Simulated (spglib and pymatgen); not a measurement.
# DySi3Ir in I4mm

Space group I4mm (No. 107); a = b = 4.1692 Å, c = 9.7771 Å, α = β = γ = 90.00°

```tsv
atom	site	symmetry	x	y	z
Dy	2a	4mm	0.0000	0.0000	0.0021
Si	2a	4mm	0.0000	0.0000	0.4187
Si	4b	2mm.	0.0000	0.5000	0.2690
Ir	2a	4mm	0.0000	0.0000	0.6562
```

Problem. List all atoms of the conventional cell.

Solution. 10 atoms, in fractional coordinates:

```json
[
 {"atom": "Dy", "x": "0.0000", "y": "0.0000", "z": "0.0021"},
 {"atom": "Dy", "x": "0.5000", "y": "0.5000", "z": "0.5021"},
 {"atom": "Si", "x": "0.0000", "y": "0.0000", "z": "0.4187"},
 {"atom": "Si", "x": "0.5000", "y": "0.5000", "z": "0.9187"},
 {"atom": "Si", "x": "0.0000", "y": "0.5000", "z": "0.2690"},
 {"atom": "Si", "x": "0.0000", "y": "0.5000", "z": "0.7690"},
 {"atom": "Si", "x": "0.5000", "y": "0.0000", "z": "0.2690"},
 {"atom": "Si", "x": "0.5000", "y": "0.0000", "z": "0.7690"},
 {"atom": "Ir", "x": "0.0000", "y": "0.0000", "z": "0.6562"},
 {"atom": "Ir", "x": "0.5000", "y": "0.5000", "z": "0.1562"}
]
```

Structure: Materials Project mp-1070146, relaxed with DFT. Worked out with spglib and pymatgen to 0.01 Å.
